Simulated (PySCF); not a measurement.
Job for PySCF: R-M06-2X/6-31G* on C5H12 (SMILES CCC(C)C), a point of a torsion scan.

```python
from pyscf import gto, scf, dft, mp
from pyscf.data.elements import chemcore

mol = gto.M(
    atom='''
    C     1.64136894    0.80035692    0.07670924
    C     0.70853354    0.21246606    1.12972987
    C    -0.60831953   -0.36062953    0.58584468
    C    -0.37284923   -1.49235188   -0.41214156
    C    -1.48696169    0.72165634   -0.03834103
    H     2.53551728    1.19307589    0.55637772
    H     1.94874591    0.04349017   -0.63968005
    H     1.16218826    1.61495728   -0.45976197
    H     0.46966934    0.98816178    1.86174132
    H     1.23753266   -0.58402802    1.65964573
    H    -1.14839660   -0.77642722    1.44571509
    H     0.07040074   -1.11387254   -1.32965474
    H    -1.31616243   -1.97120740   -0.66645018
    H     0.28981745   -2.24497924    0.00966288
    H    -1.03250675    1.11537816   -0.94396570
    H    -1.63896591    1.54285973    0.65880503
    H    -2.45963201    0.31113078   -0.30094776
    ''',
    basis='6-31g*',
    cart=True,
    charge=0, spin=0, verbose=3, max_memory=1800)
mf = dft.RKS(mol, xc='m062x')
mf.conv_tol = 1e-8
mf.max_cycle = 100
mf.kernel()
if not mf.converged:
    mf = mf.newton().run(mf.mo_coeff, mf.mo_occ)
```

Program output:

```
converged SCF energy = -197.650069813516
```

The run converged.

Cost: about 12 core-seconds (a rough figure).
